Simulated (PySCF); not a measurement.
A family of related molecules: H2E=E'H2. Isolated molecules, 0 K electronic values unless said otherwise. One relaxed conformer stands for each flexible species; it need not be the lowest. Strings in code marks are SMILES.

The four lowest singlet excitations (Tamm–Dancoff). Calculation: TPSSh-D3(BJ)/def2-TZVP // CAM-B3LYP-D3(BJ)/def2-TZVP run with PySCF. Excitations are Tamm–Dancoff values on a coarser integration grid. The basis has no diffuse functions, so Rydberg states are missing or too high.

| state | energy (eV) | wavelength (nm) | oscillator strength |
|---|---|---|---|
| S1 | 4.47 | 277 | 0.000 |
| S2 | 4.54 | 273 | 0.438 |
| S3 | 5.48 | 226 | 0.000 |
| S4 | 5.75 | 216 | 0.007 |

### Question
Say which member gives these states.
A. `[NH2][AlH2]`
B. `C=[SiH2]`
C. `[SiH2]=[SiH2]`
D. `[CH2]=[GeH2]`

### Answer
C, `[SiH2]=[SiH2]`
